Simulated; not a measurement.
Band structure of VMo2S4 (P1, 7 atoms in the cell).

```yaml
crystal:
  lattice:
    - [6.40113, -1.61349, 0.00000]
    - [6.40113, 1.61349, 0.00000]
    - [-2.48865, 0.00000, 5.50591]
  atoms:
    - { symbol: V, position: [0.98200, 0.01532, 0.99823], spin: 2.0 }
    - { symbol: Mo, position: [0.25202, 0.26270, 0.31915] }
    - { symbol: Mo, position: [0.74219, 0.73770, 0.67792] }
    - { symbol: S, position: [0.91664, 0.87652, 0.56079] }
    - { symbol: S, position: [0.12584, 0.09426, 0.43662] }
    - { symbol: S, position: [0.63865, 0.63133, 0.97350] }
    - { symbol: S, position: [0.34265, 0.38219, 0.03379] }
```
(The spins are starting values, not results.)

Computed with LDA (PW92), PAW files made with PBE (plane waves).

Settings: basis.ecutwfc = 420 eV; kpoints.mp_grid.grid = 7 7 4; hamiltonian.xc = lda; hamiltonian.pseudopotentials = {kind: paw} (the program's default PAW files); magnetization.spin_polarized = true; scf.occupations.method = methfessel_paxton; scf.occupations.width = 0.136 eV; kpoints.band_path.path = [[0.0, 0.5, 0.0], [0.0, 0.0, 0.0], [0.0, 0.0, -0.5]]; kpoints.band_path.npoints = 16.

The starting cell comes from a database of computed structures (which also holds hypothetical and non-ambient phases and stackings), without a prior relaxation at this level. Its atoms were displaced at random from the sites of space group no. 12. With one magnetic atom in the cell only a parallel order is possible.

Levels in eV from the Fermi level, bands 31 to 38 of the first spin channel:
```tsv
point	31	32	33	34	35	36	37	38
X	-1.01	-0.37	-0.26	0.74	1.05	1.06	1.17	1.54
Γ	-1.18	-1.14	-0.72	-0.62	0.42	0.92	1.05	1.41
Y	-1.36	-0.82	-0.51	-0.23	0.18	0.49	0.91	1.52
```

Bands cross the Fermi level along this path, so the cell is metallic at this level.

The net moment of the cell came out as 1.83 μB.

Keys are those of the program.
